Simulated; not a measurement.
Pulling on the C2–H5 bond in CHF3 (SMILES FC(F)F) (multiplicity 1 held, fragments rigid). Energies count from the point at 1.090 Å.
Geometry at that point (charge 0, multiplicity 1):
```xyz
5

F      1.1139    -0.5853    -0.1025
C      0.0064     0.0274     0.3383
F     -1.0586    -0.6859    -0.0532
F     -0.0626     1.2401    -0.2281
H      0.0270     0.1155     1.4248
```

Signs of static correlation in cc-pVTZ, with CASSCF(2,2), from runs.

```json
[
 {"R (Å)": "0.872", "T1 of restricted CCSD": "0.011", "⟨S²⟩ of UHF": "0.000", "largest double amplitude of restricted CCSD": "0.023", "weight of the CASSCF reference in MRCISD": "0.888", "CASSCF natural occupations": "1.99 0.01"},
 {"R (Å)": "0.981", "T1 of restricted CCSD": "0.011", "⟨S²⟩ of UHF": "0.000", "largest double amplitude of restricted CCSD": "0.023", "weight of the CASSCF reference in MRCISD": "0.888", "CASSCF natural occupations": "1.99 0.01"},
 {"R (Å)": "1.090", "T1 of restricted CCSD": "0.011", "⟨S²⟩ of UHF": "0.000", "largest double amplitude of restricted CCSD": "0.030", "weight of the CASSCF reference in MRCISD": "0.888", "CASSCF natural occupations": "1.98 0.02"},
 {"R (Å)": "1.199", "T1 of restricted CCSD": "0.011", "⟨S²⟩ of UHF": "0.000", "largest double amplitude of restricted CCSD": "0.026", "weight of the CASSCF reference in MRCISD": "0.888", "CASSCF natural occupations": "1.97 0.03"},
 {"R (Å)": "1.308", "T1 of restricted CCSD": "0.011", "⟨S²⟩ of UHF": "0.000", "largest double amplitude of restricted CCSD": "0.039", "weight of the CASSCF reference in MRCISD": "0.888", "CASSCF natural occupations": "1.96 0.04"},
 {"R (Å)": "1.472", "T1 of restricted CCSD": "0.012", "⟨S²⟩ of UHF": "0.000", "largest double amplitude of restricted CCSD": "0.072", "weight of the CASSCF reference in MRCISD": "0.888", "CASSCF natural occupations": "1.94 0.06"},
 {"R (Å)": "1.635", "T1 of restricted CCSD": "0.012", "⟨S²⟩ of UHF": "?", "largest double amplitude of restricted CCSD": "0.117", "weight of the CASSCF reference in MRCISD": "0.888", "CASSCF natural occupations": "1.90 0.10"},
 {"R (Å)": "1.908", "T1 of restricted CCSD": "0.013", "⟨S²⟩ of UHF": "?", "largest double amplitude of restricted CCSD": "0.204", "weight of the CASSCF reference in MRCISD": "0.888", "CASSCF natural occupations": "1.81 0.19"},
 {"R (Å)": "2.181", "T1 of restricted CCSD": "0.016", "⟨S²⟩ of UHF": "0.829", "largest double amplitude of restricted CCSD": "0.300", "weight of the CASSCF reference in MRCISD": "0.888", "CASSCF natural occupations": "1.67 0.33"},
 {"R (Å)": "2.508", "T1 of restricted CCSD": "0.019", "⟨S²⟩ of UHF": "0.939", "largest double amplitude of restricted CCSD": "0.420", "weight of the CASSCF reference in MRCISD": "0.888", "CASSCF natural occupations": "1.48 0.52"},
 {"R (Å)": "2.944", "T1 of restricted CCSD": "0.025", "⟨S²⟩ of UHF": "0.987", "largest double amplitude of restricted CCSD": "0.566", "weight of the CASSCF reference in MRCISD": "0.888", "CASSCF natural occupations": "1.27 0.73"},
 {"R (Å)": "3.489", "T1 of restricted CCSD": "0.029", "⟨S²⟩ of UHF": "1.001", "largest double amplitude of restricted CCSD": "0.694", "weight of the CASSCF reference in MRCISD": "0.889", "CASSCF natural occupations": "1.12 0.88"}
]
```

Problem. What belongs in the gaps?

Solution. 
- 1.635, ⟨S²⟩ of UHF: 0.045
- 1.908, ⟨S²⟩ of UHF: 0.599

Doubts at one or more of the structures used: a restricted determinant that unrestricted orbitals would lower (R-CCSD(T)/cc-pVTZ); other coupled-cluster roots lie near (R-CCSD(T)/cc-pVTZ); a spin-contaminated determinant (U-CCSD(T)/cc-pVTZ); T1 above 0.05 (U-CCSD(T)/cc-pVTZ).
